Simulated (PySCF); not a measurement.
Gas-phase reaction: 6 FO → 3 F2O + O3

Computed with PySCF (xtb for GFN2) and rigid-rotor harmonic-oscillator thermochemistry at 1 bar. 'Table' is the NASA 1993 thermochemical table (part measured, part estimated). After a fit of one offset per element over all species, the range-separated, M06-2X, PBE0/def2-QZVP and CCSD(T)/def2-TZVPP enthalpies, where run, lie to one side of the table for O3 (+19 kJ/mol): a fault of the table's entry, another state or a shared error of the levels is possible; this was not checked at source. † marks an energy on the PBE0/def2-TZVP geometry and frequencies; other levels use their own. MP2 and CCSD(T) freeze the core. Open shells (unrestricted): FO (multiplicity 2, electronic degeneracy 4); the rest are closed-shell singlets. GFN2 has no spin-polarisation term. Spin-orbit splitting is ignored; it lowers the true energy and changes the entropy of FO. MP2 isn't extrapolated to the basis-set limit; its ΔH°(298 K) is -504.4 kJ in def2-SVP and -585.2 kJ in def2-TZVPP. CCSD(T) isn't extrapolated to the basis-set limit; its ΔH°(298 K) is -344.5 kJ in def2-SVP and -405.8 kJ in def2-TZVPP. The harmonic model lacks anharmonicity and excited electronic states, which grow with temperature; levels with a mode under 35 cm⁻¹ are left out. Strong static correlation: O3. The table's entry may be an old estimate for FO, F2O (not checked at source). Warning, large T1 diagnostic: O3 (CCSD(T)/def2-TZVPP†).

```csv
level,"ΔH°(298 K), kJ",minus table,"ΔG°(1600 K), kJ"
table,-437.4,-,76.3
CCSD(T)/def2-TZVPP†,-405.8,31.6,121.5
GFN2-xTB,-1113.9,-676.5,-602.9
M06-2X/def2-TZVP†,-372.2,65.2,155.0
MP2/def2-SVP†,-504.4,-67.0,22.9
MP2/def2-TZVPP†,-585.2,-147.8,-57.9
PBE0/def2-TZVP,-359.6,77.8,167.7
ωB97X-V/def2-TZVP†,-356.7,80.7,170.6
```
